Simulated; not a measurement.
Input and output of a self-consistent single point for BaTe2 (I4, 6 atoms in the cell) (unnamed code).

Method: PBEsol, default PAW files made with PBE (plane waves; the unnamed code).

The change in words: lattice scaled by 0.98; basis.ecutwfc: 420 eV → 840 eV. Reference geometry:
```yaml
crystal:
  lattice:
    - [-3.62198, 3.62198, 4.52799]
    - [3.62198, -3.62198, 4.52799]
    - [3.62198, 3.62198, -4.52799]
  atoms:
    - { symbol: Ba, position: [0.75552, 0.75552, 0.00000] }
    - { symbol: Ba, position: [0.25000, 0.25000, 0.00000] }
    - { symbol: Te, position: [0.36394, 0.86394, 0.22788] }
    - { symbol: Te, position: [0.63606, 0.13606, 0.77212] }
    - { symbol: Te, position: [0.86394, 0.63606, 0.50000] }
    - { symbol: Te, position: [0.13606, 0.36394, 0.50000] }
```

Reference input (self-consistent single point, DFT, PBEsol, plane waves, default PAW files made with PBE): basis.ecutwfc = 420 eV; kpoints.mp_grid.grid = 3 3 3; hamiltonian.xc = pbesol; hamiltonian.pseudopotentials = {kind: paw} (the program's default PAW files); scf.occupations.method = fermi_dirac; scf.occupations.width = 0.02 eV. This run's input differs from it in these lines:

Input for the unnamed code:
```diff
@@ -2,14 +2,14 @@
   lattice:
-    - [-3.62197600, 3.62197600, 4.52799500]
-    - [3.62197600, -3.62197600, 4.52799500]
-    - [3.62197600, 3.62197600, -4.52799500]
+    - [-3.54953600, 3.54953600, 4.43743500]
+    - [3.54953600, -3.54953600, 4.43743500]
+    - [3.54953600, 3.54953600, -4.43743500]
   atoms:
-    - { symbol: Ba, position_ang: [-0.00000000, 0.00000000, 6.84199062] }
-    - { symbol: Ba, position_ang: [0.00000000, 0.00000000, 2.26399750] }
-    - { symbol: Te, position_ang: [2.63636389, -0.98561211, 4.52799500] }
-    - { symbol: Te, position_ang: [0.98561211, 4.60758811, -0.00000000] }
-    - { symbol: Te, position_ang: [0.98561211, 2.63636389, 4.52799500] }
-    - { symbol: Te, position_ang: [2.63636389, 0.98561211, 0.00000000] }
+    - { symbol: Ba, position_ang: [-0.00000000, 0.00000000, 6.70515066] }
+    - { symbol: Ba, position_ang: [0.00000000, 0.00000000, 2.21871750] }
+    - { symbol: Te, position_ang: [2.58363626, -0.96589974, 4.43743500] }
+    - { symbol: Te, position_ang: [0.96589974, 4.51543574, -0.00000000] }
+    - { symbol: Te, position_ang: [0.96589974, 2.58363626, 4.43743500] }
+    - { symbol: Te, position_ang: [2.58363626, 0.96589974, 0.00000000] }
 basis:
-  ecutwfc: 420.0 eV
+  ecutwfc: 840.0 eV
 kpoints:
```

Output, abridged:

```
SCF iter   1: F=—  HF=-39338.435484 eV  |F-HF|=—  |Δ(HF+E_count)|=         —  Δρ=2.23e-3  dr2=1.10e-2  ethr=1.77e-3  ⟨swp⟩=10.7  Hψ=1508  notcnv=0
all-band conjugate gradients solve this SCF's bands
preconditioner: auto → Resta (q_TF=auto, 2.317 Å⁻¹)
SCF iter   2: F=—  HF=-39338.432838 eV  |F-HF|=—  |Δ(HF+E_count)|=   2.65e-3  Δρ=1.27e-3  dr2=3.27e-3  ethr=1.31e-5  ⟨swp⟩=3.0  Hψ=546  notcnv=0  defer=22
   [... lines left out ...]
SCF iter   4: F=—  HF=-39338.434827 eV  |F-HF|=—  |Δ(HF+E_count)|=   6.32e-5  Δρ=1.26e-4  dr2=5.10e-5  ethr=1.80e-7  ⟨swp⟩=2.0  Hψ=536  notcnv=0  defer=22
SCF iter   5: F=—  HF=-39338.434881 eV  |F-HF|=—  |Δ(HF+E_count)|=   5.42e-5  Δρ=4.06e-5  dr2=5.69e-6  ethr=6.07e-8  ⟨swp⟩=2.0  Hψ=536  notcnv=0  defer=22
SCF iter   6: F=—  HF=-39338.434882 eV  |F-HF|=—  |Δ(HF+E_count)|=   1.19e-6  Δρ=8.89e-6  dr2=2.43e-7  ethr=6.77e-9  ⟨swp⟩=3.0  Hψ=520  notcnv=0  defer=22
SCF iter   7: F=-39338.434882 eV  HF=-39338.434882 eV  |F-HF|=1.12e-9  |Δ(HF+E_count)|=   4.54e-8  Δρ=1.81e-6  dr2=9.09e-9  ethr=1.19e-10  ⟨swp⟩=12.8  Hψ=1520  notcnv=0
SCF 1 converged in 7 iterations: F = -39338.434882 eV  dr2 = 9.09e-9
Free energy (F): -39338.434882 eV
Internal energy: -39338.434882 eV  (E = F + TS)
E sigma→0 (E₀):  -39338.434882 eV
Entropy (-TS):   -0.000000 eV (-0.000 meV/atom)
Fermi energy:    8.733669 eV
--- Forces (eV/Å), atoms counted from 1 ---
  atom   1  Ba     0.00000000    -0.00000000    -0.19097760
  atom   2  Ba     0.00000000     0.00000000     0.03875635
  atom   3  Te    -0.38663530    -0.33036939     0.03805635
  atom   4  Te     0.38663530     0.33036939     0.03805635
  atom   5  Te     0.33036939    -0.38663530     0.03805635
  atom   6  Te    -0.33036939     0.38663530     0.03805635
--- Stress (GPa, compression-positive) ---
        0.619597       0.000000       0.000000
       -0.000000       0.619597       0.000000
        0.000000       0.000000      -0.079562
  P = ⅓ Tr σ = 0.3865 GPa (3.865 kbar)
  The stress holds the Pulay correction. Without it, at fixed plane waves, as pw.x and ABINIT print it: P = 0.3863 GPa
```

The run converged in 7 iterations. Against the reference run the free energy goes down by 10.9 meV/atom, the pressure goes from -1.66 to 0.39 GPa, the largest force goes from 0.195 to 0.510 eV/Å and the gap on the mesh hardly changes (0.644 to 0.652 eV).

The starting cell comes from a database of computed structures (which also holds hypothetical and non-ambient phases and stackings), without a prior relaxation at this level. Its lattice was rescaled by up to half a per cent. One atom was moved a little off its site on purpose. For this run, on top of that: lattice scaled by 0.98. Spin-orbit coupling is off. The unnamed code's pressure includes its estimate of the finite-basis (Pulay) stress.
